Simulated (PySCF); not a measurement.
Positional isomers: styrene silyl+vinyl. All species are isolated molecules in the gas phase. One relaxed conformer stands for each flexible species; it need not be the lowest. Strings in code marks are SMILES.

Level of theory: PBE-D3(BJ)/def2-TZVP // B3LYP-D3(BJ)/def2-SVP (PySCF). Excitations are Tamm–Dancoff values on a coarser integration grid. The basis has no diffuse functions, so Rydberg states are missing or too high.

| species | HOMO–LUMO gap (eV) | S1–T1 gap (TDA) (eV) | brightest of the four lowest singlets (TDA) (eV) | S1 oscillator strength | S1 excitation (TDA) (eV) |
|---|---|---|---|---|---|
| `C=CC(=C)c1ccc([SiH3])cc1` (C–C–C–C torsion -170°, C–C–C–C torsion -127°) | 3.64 | 1.17 | 4.42 | 0.032 | 4.19 |
| `C=CC(c1cccc([SiH3])c1)=C` (C–C–C–C torsion 171°, C–C–C–C torsion 126°) | 3.70 | 1.12 | 4.53 | 0.004 | (withheld) |
| `C=CC(=C)c1ccccc1[SiH3]` (C–C–C–C torsion -176°, C–C–C–C torsion -110°) | 3.81 | 1.18 | – | (withheld) | 4.29 |
| `C=C/C(=C/[SiH3])c1ccccc1` (C–C–C–C torsion -174°, C–C–C–C torsion -118°) | 3.53 | 1.23 | – | 0.040 | 4.15 |
| `C=C/C(=C\[SiH3])c1ccccc1` (C–C–C–C torsion -167°, C–C–C–C torsion -127°) | 3.38 | 1.22 | 4.52 | 0.087 | 4.05 |
| `C=C/C([SiH3])=C/c1ccccc1` (C–C–C–Si torsion -10°, C–C–C–C torsion -148°) | (withheld) | 1.51 | (withheld) | 0.001 | (withheld) |
| `C=C/C([SiH3])=C\c1ccccc1` (C–C–C–Si torsion -18°, C–C–C–C torsion 148°) | (withheld) | 1.48 | (withheld) | 0.008 | 4.15 |
| `C(/[SiH3])(c1ccccc1)=C\C=C` (C–C–C–C torsion -180°, Si–C–C–C torsion -89°) | 3.65 | 0.94 | – | 0.000 | 3.91 |
| `C=C/C=C\c1ccc([SiH3])cc1` (C–C–C–C torsion 175°, C–C–C–C torsion 148°) | 3.05 | (withheld) | (withheld) | 0.353 | (withheld) |
| `C=C/C=C/c1cccc([SiH3])c1` (C–C–C–C torsion -180°, C–C–C–C torsion 1°) | (withheld) | 1.43 | 4.25 | 0.073 | 3.86 |
| `C=C/C=C\c1cccc([SiH3])c1` (C–C–C–C torsion -175°, C–C–C–C torsion -146°) | (withheld) | (withheld) | 4.27 | (withheld) | 3.94 |
| `c1cccc(c1/C=C/C=C)[SiH3]` (C–C–C–C torsion 180°, C–C–C–C torsion -11°) | 2.86 | 1.52 | 4.21 | 0.005 | 3.93 |

Some entries are withheld; supply them.


- `C=CC(c1cccc([SiH3])c1)=C` (C–C–C–C torsion 171°, C–C–C–C torsion 126°), S1 excitation (TDA) (eV): 4.17
- `C=CC(=C)c1ccccc1[SiH3]` (C–C–C–C torsion -176°, C–C–C–C torsion -110°), S1 oscillator strength: 0.008
- `C=C/C([SiH3])=C/c1ccccc1` (C–C–C–Si torsion -10°, C–C–C–C torsion -148°), HOMO–LUMO gap (eV): 3.06
- `C=C/C([SiH3])=C/c1ccccc1` (C–C–C–Si torsion -10°, C–C–C–C torsion -148°), brightest of the four lowest singlets (TDA) (eV): 4.24
- `C=C/C([SiH3])=C/c1ccccc1` (C–C–C–Si torsion -10°, C–C–C–C torsion -148°), S1 excitation (TDA) (eV): 4.11
- `C=C/C([SiH3])=C\c1ccccc1` (C–C–C–Si torsion -18°, C–C–C–C torsion 148°), HOMO–LUMO gap (eV): 3.12
- `C=C/C([SiH3])=C\c1ccccc1` (C–C–C–Si torsion -18°, C–C–C–C torsion 148°), brightest of the four lowest singlets (TDA) (eV): 4.18
- `C=C/C=C\c1ccc([SiH3])cc1` (C–C–C–C torsion 175°, C–C–C–C torsion 148°), S1–T1 gap (TDA) (eV): 1.49
- `C=C/C=C\c1ccc([SiH3])cc1` (C–C–C–C torsion 175°, C–C–C–C torsion 148°), brightest of the four lowest singlets (TDA) (eV): 4.14
- `C=C/C=C\c1ccc([SiH3])cc1` (C–C–C–C torsion 175°, C–C–C–C torsion 148°), S1 excitation (TDA) (eV): 4.08
- `C=C/C=C/c1cccc([SiH3])c1` (C–C–C–C torsion -180°, C–C–C–C torsion 1°), HOMO–LUMO gap (eV): 2.89
- `C=C/C=C\c1cccc([SiH3])c1` (C–C–C–C torsion -175°, C–C–C–C torsion -146°), HOMO–LUMO gap (eV): 3.15
- `C=C/C=C\c1cccc([SiH3])c1` (C–C–C–C torsion -175°, C–C–C–C torsion -146°), S1–T1 gap (TDA) (eV): 1.29
- `C=C/C=C\c1cccc([SiH3])c1` (C–C–C–C torsion -175°, C–C–C–C torsion -146°), S1 oscillator strength: 0.003
